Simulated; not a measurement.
# (ScN)2(ZrN)1 [001] superlattice, started as rocksalt type: from the cell to its phonons, part 2 of 2

Wanted: phonon frequencies of (ScN)2(ZrN)1 [001] superlattice, started as rocksalt type and what follows from them.

DFT PBEsol, scalar-relativistic, plane waves, PAW.

So far. Step 4 (Tight relaxation): The largest force component left is 0.63 meV/Å and the pressure is 0.001 GPa, within the tolerances set. The cell now holds 11.34 Å³/atom. The relaxed cell has a = 3.179, c = 13.458 Å (conventional setting).

The structure was built from a prototype and need not be the compound's stable phase.

**5. Linear response at the zone centre**

The zone centre is the only wavevector solved here; it holds the modes that light can see, as far as symmetry allows. No field response is asked, since the mesh shows no gap.

The input, input.yaml:

```yaml
crystal:
  lattice:
    - [2.2482160291, 2.2482160291, 0.0]
    - [-2.2482160291, 2.2482160291, 0.0]
    - [2.2482160291, 0.0, 6.7288046377]
  atoms:
    - { symbol: "N", position: [0.5002876569, 0.4997123431, -0.0005753138] }
    - { symbol: "N", position: [0.8330456765, 0.1669543235, 0.3339086471] }
    - { symbol: "N", position: [0.1666666667, 0.8333333333, 0.6666666667] }
    - { symbol: Sc, position: [-0.0025979424, 0.0025979424, 0.0051958848] }
    - { symbol: Sc, position: [0.3359312757, 0.6640687243, 0.3281374485] }
    - { symbol: Zr, position: [0.6666666667, 0.3333333333, 0.6666666667] }
kpoints:
  mp_grid: { grid: [12, 12, 12] }
hamiltonian:
  xc: pbesol
scf:
  occupations: { method: methfessel_paxton, width: 0.2 }
output:
  eigenvalues: true
phonons:
  method: dfpt
```

The run is started by

```console
$ dft run input.yaml --threads 8 --pin off --max-ram 14336MiB --backend cpu --events-out ev --progress --plain --runs-dir out
```

Numbers of over 12 decimals in the logs are rounded to 6 here.

Log:

```text
Warning: crystal.symmetry: narrowed to the stabiliser of the run's FFT grids — unitary ops 16 → 4. A phonons.method: dfpt run fills in the rows of the dynamical matrix that it does not solve by its symmetry operations, which is exact only for operations that map its FFT grids onto themselves: filled in by any other, the frequencies could depend on the order in which like atoms are typed, or, by more than the grids' own error, on where the crystal sits among the grids' points. Excluded: 12 operations. The run can therefore solve more perturbations, solve them on more k-points, or both, and cost more. [rest of the remark cut]
[...]
Crystal: 6 atoms, lattice volume = 68.021 Å³
Basis set: ecut = 420 eV, 1347 PW (Γ), exchange–correlation on 48×48×96 points (8 copies of the dense FFT grid, shifted against one another)
Bands: 31, of which v1, the nominal top of the filled ones, is band 25 counted from 1 (24 counted from 0)
Symmetry: 16 space group operations
k-points: 476 of 1728 (irreducible under 2 space group operations, time reversal used)
[...]
SCF iter   1: F=—  HF=-9499.274359 eV  |F-HF|=—  |Δ(HF+E_count)|=         —  Δρ=1.46e-2  dr2=1.57e-1  ethr=1.77e-3  ⟨swp⟩=4.1  Hψ=56507  notcnv=0
[...]
SCF iter  11: F=-9499.236894 eV  HF=-9499.236894 eV  |F-HF|=3.64e-12  |Δ(HF+E_count)|=    0.00e0  S|Δr|=    0.00e0  Δρ=5.82e-8  dr2=2.67e-12  ethr=1.00e-12  ⟨swp⟩=9.4  Hψ=62420  notcnv=0
SCF 1 converged in 11 iterations: F = -9499.236894 eV  dr2 = 2.67e-12
[...]
DFPT response loops at Γ: preconditioner auto → Kerker (q_TF=auto, 2.583 Å⁻¹) (partly filled bands, converged f_vac=0.000); β = 1.00, the filter's whole step (`scf.mixing.beta` (0.50) is not read by the response loops under this deck's `scf.mixing.preconditioner`; to damp them name `kerker` or `kerker_dos`, under which they read `scf.mixing.beta`, and type it under 1.00, their step now; both keys bind the ground state too); Broyden in place of MSR1
SCF converged after 11 iterations
[...]
Free energy (F): -9499.236894 eV
[...]
Internal energy: -9499.234737 eV  (E = F + TS)
E sigma→0 (E₀):  -9499.236354 eV
Entropy (-TS):   -0.002157 eV (-0.359 meV/atom)
Fermi energy:    15.249906 eV
[...]
--- Band table (eV; the first three rows and the last of 476) ---
  k-point 0: bands = [... 21 lower, 12.9310, 13.6875, 13.7173, 13.7173, 14.4465, 16.1375, 16.1375, 16.3527, ... 2 higher]
  k-point 1: bands = [... 21 lower, 12.9212, 13.5479, 13.6845, 13.6845, 14.4769, 16.2018, 16.2018, 16.3249, ... 2 higher]
  k-point 2: bands = [... 21 lower, 12.9131, 13.1846, 13.5969, 13.5969, 14.5630, 16.2452, 16.3822, 16.3822, ... 2 higher]
  k-point 475: bands = [... 21 lower, 11.7669, 12.8721, 12.9720, 13.3333, 15.8475, 15.9407, 18.7351, 18.9330, ... 2 higher]
--- Phonons (Γ-DFPT): 12 representative perturbations + reference, on 476 of 1728 k-points (Σ response iterations 39) ---
  ASR residual: 3.927e-5 → 0.000e0 eV/Å²; symmetrization residual: 4.093e-6 eV/Å²
  The last average, over the group as it would stand without the narrowing to the FFT grids, took up to 6.405e-6 eV/Å² of the zone centre's force constants
  ASR residual per site (eV/Å²): 3.93e-5 3.93e-5 3.60e-5 1.36e-5 1.36e-5 1.33e-5
  Γ frequencies (cm⁻¹): 0.00 0.00 0.00 205.29 205.29 245.50 245.50 276.57 329.91 426.89 426.89 438.84 438.84 464.15 511.64 511.64 517.61 575.59
  non-analytic LO–TO correction: not included (Born effective charges unavailable; polar crystals: no LO–TO splitting at Γ)
```

Wall time 2.3 min (8 threads of Intel Xeon Platinum 8488C (Sapphire Rapids), shared host); peak memory 3.8 GiB.

This step gave:

```
sum-rule residual before enforcement                    : 3.93e-5 eV/Å²
point group                                             : 4/mmm
highest optical mode at the zone centre (no LO-TO term) : 575.6 cm⁻¹
lowest optical zone-centre mode                         : 205.3 cm⁻¹
```

Patterns of degenerate modes are one choice out of their space. Modes at Γ, with each element's share of the kinetic energy:

| mode | frequency (cm⁻¹) | symmetry | N % | Sc % | Zr % |
| --- | --- | --- | --- | --- | --- |
| 1 | 0.0 | acoustic | 19 | 40 | 41 |
| 2 | 0.0 | acoustic | 19 | 40 | 41 |
| 3 | 0.0 | acoustic | 19 | 40 | 41 |
| 4 | 205.3 | Eu | 8 | 42 | 50 |
| 5 | 205.3 | Eu | 8 | 42 | 50 |
| 6 | 245.5 | Eg | 7 | 93 | 0 |
| 7 | 245.5 | Eg | 7 | 93 | 0 |
| 8 | 276.6 | A2u | 5 | 41 | 54 |
| 9 | 329.9 | A1g | 2 | 98 | 0 |
| 10 | 426.9 | Eg | 93 | 7 | 0 |
| 11 | 426.9 | Eg | 93 | 7 | 0 |
| 12 | 438.8 | Eu | 82 | 17 | 1 |
| 13 | 438.8 | Eu | 82 | 17 | 1 |
| 14 | 464.1 | A2u | 80 | 15 | 4 |
| 15 | 511.6 | Eu | 91 | 1 | 8 |
| 16 | 511.6 | Eu | 91 | 1 | 8 |
| 17 | 517.6 | A2u | 96 | 3 | 1 |
| 18 | 575.6 | A1g | 98 | 2 | 0 |

Displacements in mode 4 (205.3 cm⁻¹), the largest set to 1:
```
N1   0.00 -0.57  0.00
N2   0.00 -0.57  0.00
N3   0.00  0.58  0.00
Sc4  0.00 -0.93  0.00
Sc5  0.00 -0.93  0.00
Zr6  0.00  1.00  0.00
```

Displacements in mode 14 (464.1 cm⁻¹), the largest set to 1:
```
N1   0.00  0.00  0.69
N2   0.00  0.00  0.69
N3   0.00  0.00  1.00
Sc4  0.00  0.00 -0.24
Sc5  0.00  0.00 -0.24
Zr6  0.00  0.00 -0.13
```

Before it was imposed, the acoustic sum rule was missed by 3.9e-5 eV/Å². Small misses are needed for a sound result but don't prove that mesh and cutoff are converged. The lowest optical mode is real, 205 cm⁻¹.

**6. Isotope substitution, element N, natural mass 14.007 amu**

An isotope changes the mass and not the force constants, so no new electronic calculation is needed; the shifts show which modes move this element.

The same force constants with the mass of N changed from 14.007 to 15.000 u (phonopy, no LO-TO term). Both lists are sorted by frequency; levels can cross, so a row need not hold one and the same mode. Modes under 3 cm⁻¹ are left out. Isotope shifts, by row:

| q | rank | natural mass (cm⁻¹) | changed mass (cm⁻¹) |
| --- | --- | --- | --- |
| 0 0 0 | 4 | 205.3 | 204.7 |
| 0 0 0 | 5 | 205.3 | 204.7 |
| 0 0 0 | 6 | 245.5 | 244.9 |
| 0 0 0 | 7 | 245.5 | 244.9 |
| 0 0 0 | 8 | 276.6 | 276.1 |
| 0 0 0 | 9 | 329.9 | 329.6 |
| 0 0 0 | 10 | 426.9 | 413.5 |
| 0 0 0 | 11 | 426.9 | 413.5 |
| 0 0 0 | 12 | 438.8 | 426.7 |
| 0 0 0 | 13 | 438.8 | 426.7 |
| 0 0 0 | 14 | 464.1 | 451.6 |
| 0 0 0 | 15 | 511.6 | 496 |
| 0 0 0 | 16 | 511.6 | 496 |
| 0 0 0 | 17 | 517.6 | 500.9 |
| 0 0 0 | 18 | 575.6 | 556.7 |

A mode of this element alone would shift by -3.37 %. The highest zone-centre frequency without the field goes from 575.6 to 556.7 cm⁻¹ (-3.3 %). The product of the frequency ratios over all optical modes at Γ is 0.749; the product rule, (m/m′)^(3k/2) (M′/M)^(3/2) with k = 3 such atoms and M the mass of the cell, gives 0.749.

**7. Isotope substitution, element Zr, natural mass 91.222 amu**

The same for Zr, from 91.22 to 95.91 u.

A mode of this element alone would shift by -2.47 %. The highest zone-centre frequency without the field goes from 575.6 to 575.6 cm⁻¹ (+0.0 %). The product of the frequency ratios over all optical modes at Γ is 0.957; the product rule, (m/m′)^(3k/2) (M′/M)^(3/2) with k = 1 such atoms and M the mass of the cell, gives 0.957.

**8. Outcome**

```yaml
space_group_after_relaxation_within_0p01_a: I4/mmm
volume_per_atom: 11.3 Å³
electronic_character: no gap on this mesh
highest_optical_mode_at_the_zone_centre_no_lo_to_term: 576 cm⁻¹
lowest_optical_zone_centre_mode: 205 cm⁻¹
imaginary_modes_at_gamma_the_only_wavevector_solved: none
```

**Reading.** The structure is stable against zone-centre distortions, since no mode there is imaginary; runs at other wavevectors are not part of this account. The optical modes at Γ span 205 to 576 cm⁻¹. The dispersion is not part of this account. The highest mode in this list at Γ, 575.6 cm⁻¹, is mostly motion of N (98 % of the kinetic energy). With no gap, or one that is small against the smearing, the frequencies hang on the k mesh and the smearing, most of all near Kohn anomalies. The phonon runs are without spin polarisation, although the cell has an odd electron count. The starting cell was built on a prototype and not taken from a measurement, so the phase need not exist. These are harmonic frequencies at zero temperature: anharmonic shifts, linewidths and thermal expansion are left out.

[Logs are printed without paths, hosts, clocks, repeated set-up lines and the standing remarks that a program may print on its own settings, such as how far it seeks lower states.]

[Hosts, paths, dates, database ids (printed as entryN), source tags and the programs' standing remarks are cut or masked in the printed files.]
